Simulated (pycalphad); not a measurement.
Computed with pycalphad from the COST 507 light-alloy database (1999), at 1 atm. These are 1990s assessments: newer ones move some temperatures and phases. Diffusion is slow at the low end, where real alloys seldom reach equilibrium.

Molar enthalpy of Y-8.85Cu (at.%) in equilibrium (SER reference):

```
T (K)  H (kJ/mol)        phases
-----  ----------  ------------
1950        65.35        liquid
1875        62.19        liquid
1800        59.04        liquid
1725        55.89        liquid
1650        48.39  liquid + hcp
1575        41.50  hcp + liquid
1500        37.38  hcp + liquid
1425        34.02  hcp + liquid
1350        30.98  hcp + liquid
1275        28.12  hcp + liquid
1200        25.39  hcp + liquid
1125        22.76  hcp + liquid
1050        17.81     hcp + CUY
975         15.45     hcp + CUY
900         13.14     hcp + CUY
825         10.87     hcp + CUY
750          8.64     hcp + CUY
675          6.45     hcp + CUY
600          4.30     hcp + CUY
525          2.19     hcp + CUY
```

Cooling from 1725 K to 1050 K, across the freezing range, releases 38.1 kJ/mol, or 439 J/g. The slope is 42 J/(mol K) in the liquid and 31 J/(mol K) just below the solidus, where it includes any heat of precipitation. Liquidus 1681 K, solidus 1070 K. Changes were sought between steps of 75 K, so a narrower field can be missed.

Database names, with the compositions (at.%) that they take in these runs: CUY: Y 50 Cu 50.
